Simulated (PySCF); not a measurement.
Gas-phase reaction: SnH₂F₂ + 2 HF → SnH₄ + 4 F

Computed with PySCF and rigid-rotor harmonic-oscillator thermochemistry at 1 bar. † marks an energy on the PBE0/def2-TZVP geometry and frequencies; other levels use their own. MP2 and CCSD(T) freeze the core. Open shells (unrestricted): F (multiplicity 2, electronic degeneracy 6); the rest are closed-shell singlets. Spin-orbit splitting is ignored; it lowers the true energy and changes the entropy of F. Sn: scalar-relativistic def2 core potential, no spin-orbit coupling. SnH₂F₂: computed as isolated molecules; such fragments, hydroxides, amides, oligomers or adducts are transient or little studied in the gas. MP2 isn't extrapolated to the basis-set limit; its ΔH°(298 K) is 1439.1 kJ in def2-SVP and 1555.5 kJ in def2-TZVPP. CCSD(T) isn't extrapolated to the basis-set limit; its ΔH°(298 K) is 1327.3 kJ in def2-SVP and 1435.9 kJ in def2-TZVPP. The harmonic model lacks anharmonicity and excited electronic states, which grow with temperature; levels with a mode under 35 cm⁻¹ are left out.

| level | ΔE electronic, kJ | ΔH°(298 K), kJ | ΔS°(298 K), J/K | ΔG°(1400 K), kJ |
|---|---|---|---|---|
| BLYP/def2-TZVP† | 1511 | 1488 | 231 | 1153 |
| CCSD(T)/def2-TZVPP† | 1459 | 1436 | 231 | 1102 |
| MP2/def2-TZVPP† | 1579 | 1556 | 231 | 1221 |
| PBE/def2-SVP | 1497 | 1476 | 230 | 1143 |
| PBE0/def2-QZVP† | 1476 | 1453 | 231 | 1119 |
| PBE0/def2-TZVP | 1452 | 1429 | 231 | 1095 |
| r2SCAN/def2-TZVP† | 1481 | 1458 | 231 | 1124 |
| LDA/def2-TZVP† | 1788 | 1765 | 231 | 1431 |
| ωB97M-V/def2-TZVP† | 1480 | 1457 | 231 | 1123 |
| ωB97X-V/def2-TZVP† | 1475 | 1452 | 231 | 1118 |
ΔH° is lowest at PBE0/def2-TZVP and highest at LDA/def2-TZVP†. No reference value is set beside these.
